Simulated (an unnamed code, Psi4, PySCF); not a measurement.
H4BClO2SSi (SMILES OB(O)S[SiH2]Cl), singlet, at a GFN2-xTB geometry, atoms displaced at random by about 0.03 Å a coordinate. Base run: B3LYP/STO-3G, gradient (PySCF).

The PySCF input:
```python
from pyscf import gto, scf, dft

mol = gto.M(
    atom='''
Si    1.213101   -0.605667    0.372405
Cl    1.659808   -0.221037   -1.523225
S    -0.190014    0.680756    1.207523
B    -1.635453    0.319643    0.247792
O    -2.799351    0.908759    0.320209
O    -1.406572   -0.723042   -0.651863
H     0.783846   -2.026287    0.518612
H     2.448087   -0.345882    1.205126
H    -2.877651    1.596293    0.977831
H    -2.175743   -1.011081   -1.110603
''',
    basis='sto-3g',
    charge=0,
    spin=0,
    verbose=3,
)

mf = dft.RKS(mol)
mf.xc = 'b3lyp'
mf.kernel()
g = mf.nuc_grad_method()
grad = g.kernel()
```

Programs used: unnamed code, Psi4, PySCF; a row that names a program was run with it.

The coordinate followed is z of atom 10.

The base run was repeated with changes; each row names its change, and settings that it needs were set with it.

```tsv
change	dE/dx (Eh/bohr)	net force (Eh/bohr)
base	0.043925	0.000066
code = psi4	0.043923	0.000306
density fitting = on; auxbasis_response = off	0.043930	0.004497
conv_tol = 1e-11	0.043925	0.000066
grids.level = 5; grid_response = off	0.043924	0.000019
code = unnamed	0.043924	0.000000
finite difference step (bohr) = 0.05; conv_tol = 1e-11	0.043845	-
finite difference step (bohr) = 1e-5; conv_tol = 1e-11	0.043928	-
finite difference step (bohr) = 0.01; conv_tol = 1e-11	0.043924	-
grids.level = 1; grid_response = on	0.043877	0.000000
density fitting = on	0.043925	0.000066
grids.level = 0; grid_response = on	0.047355	0.000000
```

The net force is zero for an exact gradient.
